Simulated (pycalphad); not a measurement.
Source of the numbers: pycalphad with the COST 507 light-alloy database (1999); pressure 1 atm. The database dates from 1999; later assessments differ in places, in temperatures and in the compounds included.

**Question.** How does the equilibrium phase assembly of Sn-15.95Al (at.%) change on cooling from 1600 K to 360 K?

**Answer.** 
```tsv
T (K)	phases above	phases below
709.8	liquid	fcc + liquid
502.4	fcc + liquid	bct (Sn) + fcc
```
Changes were sought between steps of 40 K, so a narrower field can be missed.
